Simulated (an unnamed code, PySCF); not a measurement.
This triplet is an excited state, 1.95 eV above the relaxed singlet at the level frozen-core CCSD(T)/cc-pVTZ // B3LYP-D3(BJ)/def2-TZVP (unnamed code).

B3LYP has the VWN-RPA correlation part, as in Gaussian. 

Cartesian coordinates (Å):
SMILES: [CH3][Ge][NH2]
```xyz
8

C     -1.4440     0.1435    -0.1596
Ge     0.1562    -0.9452     0.4380
N      1.7561    -0.0129     0.1409
H     -1.3407     0.3421    -1.2248
H     -1.4548     1.0708     0.4101
H     -2.3423    -0.4365     0.0362
H      2.2802     0.2526     0.9658
H      2.3892    -0.4143    -0.5401
```
Charge 0, spin multiplicity 3.

Question: What is the computed dipole moment, total energy and highest occupied spin orbital (B3LYP-D3(BJ)/def2-TZVP run with PySCF)?

Answer: 
* **dipole moment**: 0.69 D
* **total energy**: -2172.9041 Ha
* **highest occupied spin orbital**: -4.12 eV
